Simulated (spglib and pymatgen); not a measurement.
Space group Pnma (No. 62); a = 12.6521 Å, b = 7.3584 Å, c = 6.0633 Å, α = β = γ = 90.00°

| atom | site | symmetry | x | y | z |
|---|---|---|---|---|---|
| Li | 4a | -1 | 0.0000 | 0.0000 | 0.0000 |
| Li | 4c | .m. | 0.2313 | 0.7500 | 0.4962 |
| Zn | 4c | .m. | 0.0891 | 0.2500 | 0.4173 |
| Cl | 8d | 1 | 0.1662 | 0.0063 | 0.2509 |
| Cl | 4c | .m. | 0.0893 | 0.2500 | 0.7855 |
| Cl | 4c | .m. | 0.4257 | 0.2500 | 0.2469 |

### Question
Describe the stacking of atomic layers parallel to (011) and the surface mesh of an ideal cut.

### Answer
Surface mesh 9.535 Å × 12.652 Å, angle 90.0°, area 120.63 Å². The stacking repeats (up to a lateral shift) every 4.679 Å. Layers (atoms within 0.1 Å grouped), per mesh:

```tsv
layer	height (Å)	atoms	formal charge	gap to next (Å)
1	0.03	Li2 Cl4	-2	0.37
2	0.40	Zn2	+4	0.78
3	1.19	Cl4 Li2	-2	0.78
4	1.97	Zn2	+4	0.37
5	2.34	Cl4 Li2	-2	1.02
6	3.36	Cl2	-2	0.17
7	3.53	Li2	+2	0.17
8	3.69	Cl2	-2	1.02
```

With formal charges Li +1, Zn +2, Cl -1: every repeat unit of whole layers carries a dipole, Tasker type III (polar); the ideal cut needs charge compensation.

The structure is the DFT-relaxed one (GGA, GGA+U or r2SCAN) of Materials Project entry mp-23416. Analysis: spglib and pymatgen, 0.01 Å.
